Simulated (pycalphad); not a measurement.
Computed with pycalphad from the COST 507 light-alloy database (1999), at 1 atm. The database dates from 1999; later assessments differ in places, in temperatures and in the compounds included. Diffusion is slow at the low end, where real alloys seldom reach equilibrium.

## Al-5.55W (at.%): equilibrium cooling sequence

```csv
T (K),phases above,phases below
1536.0,LIQUID,AL4W + LIQUID
1150 ± 1,AL4W + LIQUID,AL5W + LIQUID
969.5,AL5W + LIQUID,AL12W + LIQUID
933.5,AL12W + LIQUID,AL12W + FCC_A1
```

Changes were sought between steps of 25 K, so a narrower field can be missed.

Database names, with the compositions (at.%) that they take in these runs: AL4W: Al 80 W 20; AL5W: Al 83 W 17; AL12W: Al 92 W 8. FCC_A1 is fcc.
